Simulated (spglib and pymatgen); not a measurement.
## NaNdF4: a form to analyse

This cell was written in a non-standard basis with a shifted origin.

```
NaNdF4
1.0
    6.00390     0.43928    -3.75199
    4.00201     2.09736     5.46349
    4.14807    -1.71751    10.17641
F Na Nd
12 3 3
Direct
  0.93012   0.34304   0.83519
  0.50022   0.97654   0.85289
  0.03912   0.88754   0.39869
  0.10802   0.50404   0.39709
  0.76152   0.57054   0.44559
  0.60212   0.50014   0.90019
  0.84522   0.22544   0.41979
  0.95422   0.72334   0.02509
  0.22772   0.63154   0.91449
  0.35012   0.19814   0.94329
  0.38992   0.41444   0.29929
  0.46362   0.73064   0.53149
  0.70402   0.99754   0.68519
  0.64742   0.13184   0.29319
  0.22412   0.99644   0.20219
  0.14202   0.13174   0.79329
  0.71912   0.98884   0.03199
  0.21992   0.97594   0.53819
```

Task: Determine the space group and list the independent atoms.

Result: Triclinic, point group 1, Pearson symbol aP18; the primitive cell holds 18 atoms. Sites, in one of the equivalent choices of origin:

Space group P1 (No. 1); a = 6.0652 Å, b = 7.0810 Å, c = 7.0898 Å, α = 63.01°, β = γ = 64.77°

```csv
atom,site,symmetry,x,y,z
Na,1a,1,0.6657,0.4831,0.1668
Na,1a,1,0.6626,0.0032,0.6827
Na,1a,1,0.3303,0.4265,0.9091
Nd,1a,1,0.0028,0.9990,0.9982
Nd,1a,1,0.9974,0.4982,0.5049
Nd,1a,1,0.3358,0.9211,0.4091
F,1a,1,0.3686,0.5406,0.5002
F,1a,1,0.3713,0.0068,0.0301
F,1a,1,0.5896,0.7092,0.6623
F,1a,1,0.5939,0.1690,0.1978
F,1a,1,0.0372,0.2793,0.3135
F,1a,1,0.0441,0.8182,0.7703
F,1a,1,0.2591,0.6243,0.1293
F,1a,1,0.2777,0.1292,0.6255
F,1a,1,0.9826,0.3812,0.8844
F,1a,1,0.9736,0.8871,0.3852
F,1a,1,0.7554,0.7333,0.2325
F,1a,1,0.7524,0.2427,0.7462
```

The structure is the DFT-relaxed one (GGA, GGA+U or r2SCAN) of Materials Project entry mp-1220999. Worked out with spglib and pymatgen to 0.01 Å.
